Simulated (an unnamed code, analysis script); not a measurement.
Records of electronic-structure calculations.

```
! title: Free-standing triangular Ni monolayer, spacing 2.778 Å: E(q) by the generalised Bloch theorem
! method: PBEsol, PAW set soft_1 (files made for PBE); spin spirals by the generalised Bloch theorem, no spin–orbit coupling (and 2 further levels or steps)
! program: the unnamed code and analysis script 1
! settings of one run: cutoff 420 eV, 24×24×1 k-mesh, Fermi-Dirac occupations, smearing width 0.1 eV, cone angle 90 °, wavevectors 8, starting moments 0.98 μB
! notes: The fit misses by 1.1 % of the energy range, so the shells describe the path well, though few points can’t fix distant couplings. In a sheet or chain isotropic couplings alone give no order above 0 K (Mermin and Wagner), so the mean-field number is only an energy scale. The cell was taken as built, with atoms unrelaxed. In doubt: the program’s search for lower states was switched off, so a lower magnetic state than those reached may exist.
! lowest point of the path: q = 0
! highest point: 74.8 meV a magnetic atom
! J of the nearest shell: 7.80 meV
! mean-field temperature: 442 K
CELL_PARAMETERS angstrom
2.77800 0.00000 0.00000
-1.38900 2.40582 0.00000
0.00000 0.00000 14.00000
ATOMIC_POSITIONS crystal
Ni 0.00000 0.00000 0.50000
```

Measured cost of this study's runs, whether or not they are used above (unnamed code, Ni, 1 atom, cutoff 420 eV), on shared hosts:

| run | level | k-mesh | hardware | runs | wall time |
| --- | --- | --- | --- | --- | --- |
| SCF | PBEsol, spin-polarised | 9×9×1 | 4 threads of Arm Neoverse V2 | 1 | 0.75 s |
| SCF, from a saved state | PBEsol, spin-polarised | 22×22×1 | 4 threads of Arm Neoverse V2 | 1 | 1.7 s |
| SCF, from a saved state | PBEsol, spin spiral | 24×24×1 | 1 thread of Arm Neoverse V2 | 8 | 17 s to 3.7 min each |

Each time is that of one step. Some steps read the files of earlier runs, which need not all be listed here.

[Logs and program files are shortened in this print: banners, set-up blocks, solver, clock and traceback lines can be left out without a mark of their own.]

[Logs are printed without paths, hosts, clocks, repeated set-up lines and the standing remarks that a program may print on its own settings, such as how far it seeks lower states.]

[Hosts, paths, dates, database ids (printed as entryN), source tags and the programs' standing remarks are cut or masked in the printed files.]
